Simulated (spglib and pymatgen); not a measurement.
Film: In2Ni3Se2, R-3m, hexagonal axes (No. 166), a = b = 5.4202 Å, c = 14.1524 Å, α = β = 90.00°, γ = 120.00°.

Substrate: GaAs, F-43m (No. 216), a = b = c = 5.7502 Å, α = β = γ = 90.00°; face (110).

Task: Find a small coincidence cell for low-index faces of In2Ni3Se2 on GaAs (110), and its misfit.

Result: This is not unique; one that fits is lattice matching after Zur and McGill, cells up to 250 Å², about 3 % in length and 1 % in angle, strain as put on the film; geometry alone, chemistry at the interface ignored.

| film face | film meshes | substrate meshes | area (Å²) | side 1 (Å) | side 2 (Å) | angle (°) | strain 1 (%) | strain 2 (%) |
|---|---|---|---|---|---|---|---|---|
| (001) | none | – | – | – | – | – | – | – |
| (100) | none | – | – | – | – | – | – | – |
| (110) | none | – | – | – | – | – | – | – |
| (012) | 3 | 4 | 93.5 | 5.75 | 16.26 | 90.0 | +1.6 | +0.0 |

GaAs: Structure: Materials Project mp-2534, relaxed with DFT.

The structure is the DFT-relaxed one (GGA, GGA+U or r2SCAN) of Materials Project entry mp-1078086. By spglib and pymatgen, symprec 0.01 Å.
